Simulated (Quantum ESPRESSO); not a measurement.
Field gradients of Cs$_{2}$KLaF$_{6}$ from a PBE PAW density (pw.x of a modified build of Quantum ESPRESSO, JTH datasets) with the all-electron reconstruction of Petrilli and co-workers, 30 Ha, k-mesh 4×4×4 through Γ:

```
CELL_PARAMETERS angstrom
      0.00000     4.93377     4.93377
      4.93377     0.00000     4.93377
      4.93377     4.93377     0.00000
ATOMIC_POSITIONS crystal
  K  0.50000 0.50000 0.50000
  Cs 0.25000 0.25000 0.25000
  Cs 0.75000 0.75000 0.75000
  La 0.00000 0.00000 0.00000
  F  0.76381 0.23619 0.23619
  F  0.23619 0.76381 0.76381
  F  0.23619 0.76381 0.23619
  F  0.76381 0.23619 0.76381
  F  0.23619 0.23619 0.76381
  F  0.76381 0.76381 0.23619
```
The geometry is a computed Materials Project entry, not a measured one. It is Cs2KLaF6 in Fm-3m; whether this form has been observed was not checked. Stability against distortions was not tested. The run has no spin polarisation.

Vzz is the sum of three terms, each taken along its main axis: the smooth valence density, the ions (nucleus and frozen core) with the augmentation charges of all other spheres, and the all-electron minus smooth density in the atom's own sphere. The split hangs on the datasets.  Cores are frozen. Against all-electron runs on small test molecules, this scheme's |Vzz| missed by −6 to +4 % (−29 % in KF) on F.

```tsv
site	smooth valence density	ions and other spheres	own sphere	Vzz (a.u.)
F (atoms 5, 6, 7, 8, 9, 10)	-0.386	0.390	?	?
```

Q: Some entries are withheld; supply them.

A: 
- F (atoms 5, 6, 7, 8, 9, 10), own sphere: -0.062
- F (atoms 5, 6, 7, 8, 9, 10), Vzz (a.u.): -0.057
